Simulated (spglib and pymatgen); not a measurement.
# Ho₂Pt₂O₇: one structure

Here is the system:

```
Ho2Pt2O7
1.0
    0.00000     5.08071     5.08071
    5.08071     0.00000     5.08071
    5.08071     5.08071     0.00000
Ho Pt O
4 4 14
Direct
  0.62500   0.62500   0.12500
  0.62500   0.12500   0.62500
  0.62500   0.62500   0.62500
  0.12500   0.62500   0.62500
  0.12500   0.12500   0.12500
  0.62500   0.12500   0.12500
  0.12500   0.12500   0.62500
  0.12500   0.62500   0.12500
  0.03368   0.46632   0.46632
  0.21632   0.78368   0.21632
  0.46632   0.03368   0.03368
  0.78368   0.21632   0.78368
  0.46632   0.03368   0.46632
  0.21632   0.21632   0.78368
  0.03368   0.46632   0.03368
  0.78368   0.78368   0.21632
  0.46632   0.46632   0.03368
  0.78368   0.21632   0.21632
  0.03368   0.03368   0.46632
  0.21632   0.78368   0.78368
  0.75000   0.75000   0.75000
  0.50000   0.50000   0.50000
```

Q: Reduce this cell to its standard setting and name the space group.

A: Cubic, point group m-3m, Pearson symbol cF88; the primitive cell holds 22 atoms. Sites, in one of the equivalent choices of origin:

Space group Fd-3m, origin choice 1 (No. 227); a = b = c = 10.161 Å, α = β = γ = 90.00°

```
atom  site  symmetry       x       y       z
----  ----  --------  ------  ------  ------
Ho     16c      .-3m  0.1250  0.1250  0.1250
Pt     16d      .-3m  0.6250  0.6250  0.6250
O      48f      2.mm  0.0000  0.0000  0.2837
O       8a      -43m  0.0000  0.0000  0.0000
```

Coordinates from mp-755635 of the Materials Project (computed, not measured). (spglib and pymatgen; tolerance 0.01 Å.)
